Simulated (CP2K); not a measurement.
## Several settings converged on Sn (R-3m, 2 atoms in the cell)

```yaml
crystal:
  lattice:
    - [4.60218, 0.00000, 0.00000]
    - [2.30109, 3.98561, 0.00000]
    - [2.30109, 1.32854, 3.75767]
  atoms:
    - { symbol: Sn, position: [0.00443, 0.00443, 0.00443] }
    - { symbol: Sn, position: [0.25000, 0.25000, 0.25000] }
```

Base method: CP2K with PBE, GPW, DZVP-MOLOPT-SR-GTH basis, GTH-PBE potentials (GTH_POTENTIALS).

Base settings: CUTOFF = 400 Ry; REL_CUTOFF = 40 Ry; SMEAR/METHOD = FERMI_DIRAC; ELECTRONIC_TEMPERATURE = 232.09 K; KPOINTS/SCHEME = MONKHORST-PACK 3 3 3; XC_FUNCTIONAL = PBE; Sn/BASIS_SET = DZVP-MOLOPT-SR-GTH; Sn/POTENTIAL = GTH-PBE-q4; METHOD = GPW; EPS_DEFAULT = 1e-10.

**The k-point mesh at a smearing width of 0.02 eV**

Moved along: GAMMA_CENTERED.

| KPOINTS/SCHEME | free energy less the last step's (meV/atom) | pressure (GPa) | largest difference of a force vector from the last step's (eV/Å) |
|---|---|---|---|
| MONKHORST-PACK 4 4 4 | 98.93 | 3.80 | 0.102 |
| MONKHORST-PACK 7 7 7 | 8.62 | 3.19 | 0.002 |
| MONKHORST-PACK 8 8 8 | 4.49 | 3.17 | 0.003 |
| MONKHORST-PACK 12 12 12 | 0.35 | 3.20 | 0.004 |
| MONKHORST-PACK 14 14 14 | 0.00 | 3.19 | 0.000 |

Coarsest KPOINTS/SCHEME that holds the forces within 0.01 eV/Å of the last step, with all finer ones: MONKHORST-PACK 7 7 7; the step before is off by 0.10 eV/Å.

Coarsest KPOINTS/SCHEME that holds the free energy within 1 meV/atom of the last step, with all finer ones: MONKHORST-PACK 12 12 12; the step before is off by 4.5 meV/atom.

Coarsest KPOINTS/SCHEME that holds the pressure within 0.2 GPa of the last step, with all finer ones: MONKHORST-PACK 7 7 7; the step before is off by 0.61 GPa.

**The width of Fermi-Dirac smearing**

In this ladder: KPOINTS/SCHEME = MONKHORST-PACK 5 5 5.

Narrow widths need finer meshes than wide ones, so the last steps can hold mesh noise.

```tsv
ELECTRONIC_TEMPERATURE	free energy less the last step's (meV/atom)	energy extrapolated to zero width less the last step's (meV/atom)
11604.5 K	-665.14	120.48
5802.26 K	-118.11	31.72
2320.9 K	-10.02	2.05
1160.45 K	0.00	0.00
```

Widest ELECTRONIC_TEMPERATURE that holds the energy extrapolated to zero width within 1 meV/atom: not settled: the last two steps still differ by 2.1 meV/atom, over half the tolerance, so the ladder does not show it.

Widest ELECTRONIC_TEMPERATURE that holds the free energy within 5 meV/atom: not settled: the last two steps still differ by 10 meV/atom, over half the tolerance, so the ladder does not show it.

The extrapolation to zero width removes most of the smearing's effect on the energy.

**The width of cold smearing**

In this ladder: SMEAR/METHOD = MARZARI_VANDERBILT; ELECTRONIC_TEMPERATURE = default; KPOINTS/SCHEME = MONKHORST-PACK 5 5 5.

Narrow widths need finer meshes than wide ones, so the last steps can hold mesh noise.

```csv
SIGMA,free energy less the last step's (meV/atom)
0.5 eV,5.58
0.3 eV,0.90
0.2 eV,-0.50
0.1 eV,-0.24
0.05 eV,0.00
```

Widest SIGMA that holds the free energy within 1 meV/atom of the last step, with all finer ones: 0.3 eV; the step before is off by 5.6 meV/atom.

On the base run: the starting cell has typed, rounded lattice constants, without a prior relaxation at this level. Its lattice was rescaled by up to half a per cent. One atom was moved a little off its site on purpose. Values carry the incompleteness of an atom-centred basis. In the base run, with a pressure of about 5 GPa the cell is away from its equilibrium volume at this level. Without a gap this mesh is coarse (it stands for a supercell whose shortest vector is 14 Å).
